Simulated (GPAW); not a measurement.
Input and output of a self-consistent single point for CsH (Pm-3m, 2 atoms in the cell) (GPAW).

Method of the run: PBEsol, GPAW PAW datasets PBEsol (made by gpaw-setup) (plane waves; GPAW).

```
CsH
1.0
    3.81459     0.00000     0.00000
    0.00000     3.81459     0.00000
    0.00000     0.00000     3.81459
Cs H
1 1
Direct
  0.00000   0.00000   0.00000
  0.50000   0.50000   0.50000
```

Reference input (self-consistent single point, DFT LDA (Perdew-Wang 92), plane waves, GPAW PAW datasets LDA (gpaw-data 1.0.1)): mode = pw; ecut = 850 eV; xc = LDA; kpts = 7 7 7; mesh shift (steps) = 0 0 0; occupations.name = fermi-dirac; occupations.width = 0 eV; nbands = -8; convergence.forces = 0.001 eV/Å; convergence.bands = -6; symmetry.symmorphic = false; symmetry.tolerance = 0.0005. This run's input differs from it in these lines:

```diff
@@ -13,3 +13,3 @@
 calc = GPAW(mode=PW(850),
-            xc='LDA',
+            xc='PBEsol',
             kpts=(7, 7, 7),
```

Its files differ too (potentials: GPAW PAW datasets PBEsol (made by gpaw-setup)).

Log, with long lists cut:

```
     iter     time        total  log10-change:
                         energy   eigst   dens  force
iter:   1 --:--:--    -5.946375   +1.42
iter:   2 --:--:--    -5.721423   +0.34  -0.89
iter:   3 --:--:--    -4.635948   -0.78  -0.92
iter:   4 --:--:--    -4.646993   -2.54  -1.57
iter:   5 --:--:--    -4.639799   -3.48  -1.59
iter:   6 --:--:--    -4.632682   -3.03  -1.79
iter:   7 --:--:--    -4.632729   -4.46  -2.65
iter:   8 --:--:--    -4.632638c  -5.39  -2.60
iter:   9 --:--:--    -4.632641c  -5.07  -2.67
iter:  10 --:--:--    -4.632629c  -6.65  -2.90
iter:  11 --:--:--    -4.632650c  -6.29  -2.85
iter:  12 --:--:--    -4.632652c  -6.78  -3.11
iter:  13 --:--:--    -4.632654c  -6.23  -3.30
iter:  14 --:--:--    -4.632655c  -7.30  -3.83
iter:  15 --:--:--    -4.632655c  -8.92c -4.43c
iter:  16 --:--:--    -4.632655c  -9.62c -4.56c -23.46c
Converged after 16 iterations.

Dipole moment: (0.000000, -0.000000, -0.000000) |e|*Ang

Energy contributions relative to reference atoms: (reference = -211727.313865)

Kinetic:         +2.486579
Potential:       -1.872535
External:        +0.000000
XC:              -5.208418
Entropy (-ST):   +0.000000
Local:           -0.038281
SIC:             +0.000000
--------------------------
Free energy:     -4.632655
Extrapolated:    -4.632655

Showing only first 2 kpts
 Kpt  Band  Eigenvalues  Occupancy
  0     3     -4.09375    2.00000
  0     4      1.74425    2.00000
  0     5      7.02975    0.00000
  0     6      7.02975    0.00000

  1     3     -4.06467    2.00000
  1     4      2.05787    2.00000
  1     5      7.15340    0.00000
  1     6      7.40585    0.00000

Fermi level: 4.98658

Gap: 2.879 eV
Transition (v -> c):
   [... lines left out ...]
Direct/indirect transitions are different
Direct gap: 3.003 eV
Transition at: (s=0, k=10, n=4, [0.43, 0.00, 0.00])
Energy (eV): -4.632655

Forces in eV/Ang:
  0 Cs    0.00000    0.00000    0.00000
  1 H    -0.00000    0.00000    0.00000

Stress tensor:
     0.005145     0.000000     0.000000
     0.000000     0.005145     0.000000
     0.000000     0.000000     0.005145
Stress (GPa, Voigt): [0.8243 0.8243 0.8243 0.     0.     0.    ]
```

The run converged in 16 iterations. GPAW prints stress with tension positive. Against the reference run the pressure goes from -1.84 to -0.82 GPa and the gap on the mesh goes from 2.741 to 2.879 eV.

The starting cell comes from a database of computed structures (which also holds hypothetical and non-ambient phases and stackings), without a prior relaxation at this level. Its lattice was rescaled by a random factor within 2.5 % of one.
